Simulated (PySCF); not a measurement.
Gas-phase reaction: 2 CH₄ ⇌ 2 CH₃ + H₂

Method: PySCF energies plus ideal-gas RRHO corrections (1 bar). Table values come from the NASA 1993 polynomials. † marks an energy on the PBE0/def2-TZVP geometry and frequencies; other levels use their own. MP2 freezes the core. 6-31G* has spherical d functions here. Open shells (unrestricted): CH₃ (multiplicity 2); the rest are closed-shell singlets. B3LYP is the form with VWN-RPA correlation. MP2 isn't extrapolated to the basis-set limit; its ΔH°(298 K) is 448.6 kJ in def2-SVP and 448.4 kJ in def2-TZVPP. The harmonic model lacks anharmonicity and excited electronic states, which grow with temperature; levels with a mode under 35 cm⁻¹ are left out.

| level | ΔH°(298 K), kJ | minus table | ΔG°(1400 K), kJ |
|---|---|---|---|
| table | 443.0 | - | 215.0 |
| B3LYP/6-31G* | 441.1 | -1.9 | 204.6 |
| B3LYP/def2-TZVP† | 424.7 | -18.3 | 192.2 |
| HF/def2-TZVP† | 320.3 | -122.7 | 87.8 |
| MP2/def2-SVP† | 448.6 | 5.6 | 216.1 |
| PBE/def2-SVP | 454.7 | 11.7 | 220.5 |
| PBE0/def2-QZVP† | 435.6 | -7.4 | 203.1 |
| PBE0/def2-SVP† | 448.7 | 5.7 | 216.2 |
| PBE0/def2-TZVP | 435.3 | -7.7 | 202.8 |
| ωB97X-V/def2-TZVP† | 447.3 | 4.3 | 214.8 |
